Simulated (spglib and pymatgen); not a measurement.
Here is the system:

```yaml
crystal:
  lattice:
    - [0.00000, 4.44351, 4.44351]
    - [4.44351, 0.00000, 4.44351]
    - [4.44351, 4.44351, 0.00000]
  atoms:
    - { symbol: Eu, position: [0.50000, 0.50000, 0.50000] }
    - { symbol: Eu, position: [0.75000, 0.75000, 0.75000] }
    - { symbol: Mg, position: [0.12500, 0.12500, 0.12500] }
    - { symbol: Mg, position: [0.62500, 0.12500, 0.12500] }
    - { symbol: Mg, position: [0.12500, 0.12500, 0.62500] }
    - { symbol: Mg, position: [0.12500, 0.62500, 0.12500] }
```

**Question.** Reduce this cell to its standard setting and name the space group.

**Answer.** Cubic, point group m-3m, Pearson symbol cF24, cubic Laves (MgCu2 type) structure; the primitive cell holds 6 atoms. Sites, in one of the equivalent choices of origin:

Space group Fd-3m, origin choice 1 (No. 227); a = b = c = 8.8870 Å, α = β = γ = 90.00°

```csv
atom,site,symmetry,x,y,z
Eu,8a,-43m,0.0000,0.0000,0.0000
Mg,16d,.-3m,0.6250,0.6250,0.6250
```

Structure: Materials Project mp-1184321, relaxed with DFT. Analysis: spglib and pymatgen, 0.01 Å.
